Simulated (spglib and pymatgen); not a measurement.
# MnBiS₂Cl: one structure

The cell below is in an arbitrary setting: basis, origin, orientation and order of atoms are not standard.

```yaml
crystal:
  lattice:
    - [5.53372, 10.81419, -10.56774]
    - [-10.36356, -7.13333, 3.25366]
    - [-2.13489, 2.10973, 2.47150]
  atoms:
    - { symbol: Bi, position: [0.76013, 0.78601, 0.85005] }
    - { symbol: Bi, position: [0.65721, 0.18309, 0.85005] }
    - { symbol: Bi, position: [0.15721, 0.24433, 0.28881] }
    - { symbol: Bi, position: [0.26013, 0.84725, 0.28881] }
    - { symbol: Cl, position: [0.52427, 0.69406, 0.20614] }
    - { symbol: Cl, position: [0.39307, 0.33628, 0.93272] }
    - { symbol: Cl, position: [0.02427, 0.46748, 0.93272] }
    - { symbol: Cl, position: [0.89307, 0.56286, 0.20614] }
    - { symbol: Mn, position: [0.46431, 0.76116, 0.57908] }
    - { symbol: Mn, position: [0.96431, 0.28046, 0.55978] }
    - { symbol: Mn, position: [0.95303, 0.74988, 0.57908] }
    - { symbol: Mn, position: [0.45303, 0.26918, 0.55978] }
    - { symbol: S, position: [0.20767, 0.94197, 0.64163] }
    - { symbol: S, position: [0.01044, 0.94748, 0.93889] }
    - { symbol: S, position: [0.70967, 0.08837, 0.49723] }
    - { symbol: S, position: [0.20967, 0.44397, 0.64163] }
    - { symbol: S, position: [0.90690, 0.08286, 0.19997] }
    - { symbol: S, position: [0.40690, 0.84394, 0.93889] }
    - { symbol: S, position: [0.70767, 0.58637, 0.49723] }
    - { symbol: S, position: [0.51044, 0.18640, 0.19997] }
```

What is the symmetry of this crystal? Give space group, standard cell and sites.

Orthorhombic, point group mmm, Pearson symbol oP20; the primitive cell holds 20 atoms. Sites, in one of the equivalent choices of origin:

Space group Pnma (No. 62); a = 9.5064 Å, b = 3.8881 Å, c = 12.3999 Å, α = β = γ = 90.00°

```json
[
 {"atom": "Mn", "site": "4c", "symmetry": ".m.", "x": "0.4944", "y": "0.2500", "z": "0.2403"},
 {"atom": "Bi", "site": "4c", "symmetry": ".m.", "x": "0.1985", "y": "0.2500", "z": "0.9694"},
 {"atom": "S", "site": "4c", "symmetry": ".m.", "x": "0.2490", "y": "0.2500", "z": "0.3222"},
 {"atom": "S", "site": "4c", "symmetry": ".m.", "x": "0.0518", "y": "0.7500", "z": "0.1195"},
 {"atom": "Cl", "site": "4c", "symmetry": ".m.", "x": "0.0656", "y": "0.2500", "z": "0.6133"}
]
```

Coordinates from mp-558130 of the Materials Project (computed, not measured). Analysis: spglib and pymatgen, 0.01 Å.
